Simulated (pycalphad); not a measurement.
All values are pycalphad results on the COST 507 light-alloy database (1999) (1 atm), not direct measurements. The database dates from 1999; later assessments differ in places, in temperatures and in the compounds included. Kinetics are ignored, which matters at the lower temperatures.

Molar enthalpy of Zn-0.32Cu (at.%) in equilibrium (SER reference):

```tsv
T (°C)	H (kJ/mol)	phases
577	22.95	liquid
547	22.01	liquid
517	21.07	liquid
487	20.12	liquid
457	19.18	liquid
437	18.56	liquid
427	18.24	liquid
417	10.67	hcp (Zn)
407	10.37	hcp (Zn)
397	10.08	hcp (Zn)
367	9.20	hcp (Zn)
337	8.34	hcp (Zn)
307	7.49	hcp (Zn)
277	6.64	hcp (Zn)
247	5.81	hcp (Zn)
217	4.99	hcp (Zn)
187	4.18	hcp (Zn)
157	3.38	hcp (Zn)
127	2.59	hcp (Zn)
97	1.79	hcp (Zn) + hcp
67	1.00	hcp (Zn) + hcp
37	0.22	hcp (Zn) + hcp
```

Cooling from 427 °C to 417 °C, across the freezing range, releases 7.6 kJ/mol, or 116 J/g. The slope is 31 J/(mol K) in the liquid and 30 J/(mol K) just below the solidus, where it includes any heat of precipitation. Liquidus 420 °C, solidus 420 °C. Changes were sought between steps of 10 K, so a narrower field can be missed.

In Cu-Zn the hcp model also describes the ε phase near CuZn₄.
